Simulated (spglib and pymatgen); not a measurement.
Film: GdCuSb2, P4/nmm, origin choice 1 (No. 129), a = b = 4.3035 Å, c = 9.9984 Å, α = β = γ = 90.00°.

Substrate: MgO, Fm-3m (No. 225), a = b = c = 4.1940 Å, α = β = γ = 90.00°; face (001).

### Question
Find a small coincidence cell for low-index faces of GdCuSb2 on MgO (001), and its misfit.

### Answer
This is not unique; one that fits is lattice matching after Zur and McGill, cells up to 250 Å², about 3 % in length and 1 % in angle, strain as put on the film; geometry alone, chemistry at the interface ignored.

```json
[
 {"film face": "(001)", "film meshes": "1", "substrate meshes": "2", "area (Å²)": "17.6", "side 1 (Å)": "4.19", "side 2 (Å)": "4.19", "angle (°)": "90.0", "strain 1 (%)": "-2.5", "strain 2 (%)": "-2.5"},
 {"film face": "(100)", "film meshes": "3", "substrate meshes": "14", "area (Å²)": "123.1", "side 1 (Å)": "4.19", "side 2 (Å)": "29.36", "angle (°)": "90.0", "strain 1 (%)": "-2.5", "strain 2 (%)": "-2.1"},
 {"film face": "(110)", "film meshes": "3", "substrate meshes": "20", "area (Å²)": "175.9", "side 1 (Å)": "5.93", "side 2 (Å)": "29.66", "angle (°)": "90.0", "strain 1 (%)": "-2.5", "strain 2 (%)": "-1.1"},
 {"film face": "(101)", "film meshes": "3", "substrate meshes": "16", "area (Å²)": "140.7", "side 1 (Å)": "4.19", "side 2 (Å)": "33.55", "angle (°)": "90.0", "strain 1 (%)": "-2.5", "strain 2 (%)": "+2.7"}
]
```

MgO: The structure is the DFT-relaxed one (GGA, GGA+U or r2SCAN) of Materials Project entry mp-1265.

Structure: Materials Project mp-20502, relaxed with DFT. By spglib and pymatgen, symprec 0.01 Å.
